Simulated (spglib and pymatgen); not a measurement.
## LaMoBrO₄ in Pc

```cif
data_Br4La4Mo4O16
_chemical_formula_sum 'La4 Mo4 Br4 O16'
_space_group_name_H-M_alt 'Pc'
_space_group_IT_number 7
_space_group_name_Hall 'P -2yc'
_cell_length_a 9.84092
_cell_length_b 5.86791
_cell_length_c 8.08462
_cell_angle_alpha 90.000
_cell_angle_beta 90.058
_cell_angle_gamma 90.000
loop_
_space_group_symop_operation_xyz
  'x, y, z'
  'x, -y, z+1/2'
loop_
_atom_site_label
_atom_site_type_symbol
_atom_site_symmetry_multiplicity
_atom_site_Wyckoff_symbol
_atom_site_fract_x
_atom_site_fract_y
_atom_site_fract_z
_atom_site_occupancy
La1 La 2 a 0.78720 0.04600 0.37690 1
La2 La 2 a 0.22360 0.54680 0.12590 1
Mo1 Mo 2 a 0.64530 0.49350 0.16130 1
Mo2 Mo 2 a 0.36540 0.00330 0.41160 1
Br1 Br 2 a 0.03270 0.00090 0.62410 1
Br2 Br 2 a 0.97770 0.49830 0.37400 1
O1 O 2 a 0.47130 0.49210 0.11960 1
O2 O 2 a 0.65620 0.43660 0.37520 1
O3 O 2 a 0.72850 0.23240 0.64780 1
O4 O 2 a 0.73270 0.23890 0.09700 1
O5 O 2 a 0.53940 0.01310 0.87220 1
O6 O 2 a 0.35400 0.06220 0.62520 1
O7 O 2 a 0.28180 0.26110 0.34590 1
O8 O 2 a 0.27860 0.73250 0.39760 1
```

Problem. Do the factor-group analysis of the Γ-point phonons.

Solution. Point group m, 28 atoms in the primitive cell, 84 modes. Γ = 42A' + 42A''. Acoustic: 2A' + A''. IR active: 40A' + 41A''. Raman active: 40A' + 41A''. Silent: none. (Labels as in phonopy's character tables, standard setting.)

Problem. Which tensor components does the point group allow?

Solution. 
* **Point group**: m
* **Centre of inversion**: no
* **Chiral (Sohncke) group**: no
* **Spontaneous polarisation**: allowed, components x, z
* **Dielectric tensor**: 4 independent; non-zero ε11, ε22, ε33, ε13
* **Piezoelectric tensor**: 10 independent; non-zero d11, d12, d13, d15, d24, d26, d31, d32, d33, d35
* **Elastic tensor**: 13 independent; non-zero C11, C12, C13, C15, C22, C23, C25, C33, C35, C44, C46, C55, C66

(Cartesian frame: b along y, a along x; Voigt indices.)

The structure is the DFT-relaxed one (GGA, GGA+U or r2SCAN) of Materials Project entry mp-1194207. Worked out with spglib and pymatgen to 0.01 Å.
